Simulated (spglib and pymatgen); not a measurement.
A powder of Zr3(Ni10B3)2 is cubic.

Simulated powder pattern, Cu Kα1, λ = 1.54056 Å (kinematic, ideal powder, no thermal factors, no anomalous dispersion; the 18 strongest lines at most, above 1 %, up to 2θ = 90°):

```json
[
 {"2θ (°)": "27.66", "I/Imax (%)": "2.7"},
 {"2θ (°)": "28.91", "I/Imax (%)": "1.9"},
 {"2θ (°)": "37.60", "I/Imax (%)": "29"},
 {"2θ (°)": "41.35", "I/Imax (%)": "37"},
 {"2θ (°)": "43.98", "I/Imax (%)": "100"},
 {"2θ (°)": "48.12", "I/Imax (%)": "25"},
 {"2θ (°)": "50.47", "I/Imax (%)": "20"},
 {"2θ (°)": "51.24", "I/Imax (%)": "7.3"},
 {"2θ (°)": "54.23", "I/Imax (%)": "3.5"},
 {"2θ (°)": "57.11", "I/Imax (%)": "8.0"},
 {"2θ (°)": "70.41", "I/Imax (%)": "3.7"},
 {"2θ (°)": "72.92", "I/Imax (%)": "8.0"},
 {"2θ (°)": "75.39", "I/Imax (%)": "28"},
 {"2θ (°)": "77.23", "I/Imax (%)": "12"},
 {"2θ (°)": "80.27", "I/Imax (%)": "2.1"},
 {"2θ (°)": "82.07", "I/Imax (%)": "4.3"},
 {"2θ (°)": "86.86", "I/Imax (%)": "3.7"},
 {"2θ (°)": "89.83", "I/Imax (%)": "15"}
]
```

### Question
Index the lines and give the lattice centring and cell parameters.

### Answer
With 1/d² = (h² + k² + l²)/a², the values of sin²θ stand in the ratios 11 : 12 : 20 : 24 : 27 : 32 : 35 : 36 : 40 : 44 : 64 : 68 : 72 : 75 : 80 : 83 : 91 : 96. Centring F, a = 10.689 Å, b = 10.689 Å, c = 10.689 Å, α = 90.00°, β = 90.00°, γ = 90.00°. Lines: 27.66° (311), 28.91° (222), 37.60° (420), 41.35° (422), 43.98° (511)+(333), 48.12° (440), 50.47° (531), 51.24° (600)+(442), 54.23° (620), 57.11° (622), 70.41° (800), 72.92° (644)+(820), 75.39° (660)+(822), 77.23° (751)+(555), 80.27° (840), 82.07° (911)+(753), 86.86° (931), 89.83° (844). The structure behind the pattern has space group Fm-3m (No. 225); the lines alone need not fix it.

The structure is the DFT-relaxed one (GGA, GGA+U or r2SCAN) of Materials Project entry mp-1193952. (spglib and pymatgen; tolerance 0.01 Å.)
